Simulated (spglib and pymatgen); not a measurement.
```cif
data_Ba8Sn4
_chemical_formula_sum 'Ba8 Sn4'
_space_group_name_H-M_alt 'Pnma'
_space_group_IT_number 62
_space_group_name_Hall '-P 2ac 2n'
_cell_length_a 8.86486
_cell_length_b 5.68967
_cell_length_c 10.68432
_cell_angle_alpha 90.000
_cell_angle_beta 90.000
_cell_angle_gamma 90.000
loop_
_atom_site_label
_atom_site_type_symbol
_atom_site_symmetry_multiplicity
_atom_site_Wyckoff_symbol
_atom_site_fract_x
_atom_site_fract_y
_atom_site_fract_z
_atom_site_occupancy
Ba1 Ba 4 c 0.15321 0.25000 0.92019 1
Ba2 Ba 4 c 0.02067 0.25000 0.32191 1
Sn1 Sn 4 c 0.24949 0.25000 0.60223 1
```

Problem. Do the factor-group analysis of the Γ-point phonons.

Solution. Point group mmm, 12 atoms in the primitive cell, 36 modes. Γ = 6Ag + 3B1g + 6B2g + 3B3g + 3Au + 6B1u + 3B2u + 6B3u. Acoustic: B1u + B2u + B3u. IR active: 5B1u + 2B2u + 5B3u. Raman active: 6Ag + 3B1g + 6B2g + 3B3g. Silent: 3Au. (Labels as in phonopy's character tables, standard setting.)

Structure: Materials Project mp-1981, relaxed with DFT. Analysis: spglib and pymatgen, 0.01 Å.
